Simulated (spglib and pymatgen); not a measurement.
Space group P4/mmm (No. 123); a = 4.7113 Å, b = 4.7113 Å, c = 7.6419 Å, α = 90.00°, β = 90.00°, γ = 90.00°

```
atom  site  symmetry       x       y       z
----  ----  --------  ------  ------  ------
La      1a     4/mmm  0.0000  0.0000  0.0000
In      1c     4/mmm  0.5000  0.5000  0.0000
In      4i      2mm.  0.0000  0.5000  0.3078
Rh      1b     4/mmm  0.0000  0.0000  0.5000
```

Q: Expand the sites to the full conventional cell.

A: 7 atoms, in fractional coordinates:

```tsv
atom	x	y	z
La	0.0000	0.0000	0.0000
In	0.5000	0.5000	0.0000
In	0.0000	0.5000	0.3078
In	0.0000	0.5000	0.6922
In	0.5000	0.0000	0.3078
In	0.5000	0.0000	0.6922
Rh	0.0000	0.0000	0.5000
```

The structure is the DFT-relaxed one (GGA, GGA+U or r2SCAN) of Materials Project entry mp-21479. By spglib and pymatgen, symprec 0.01 Å.
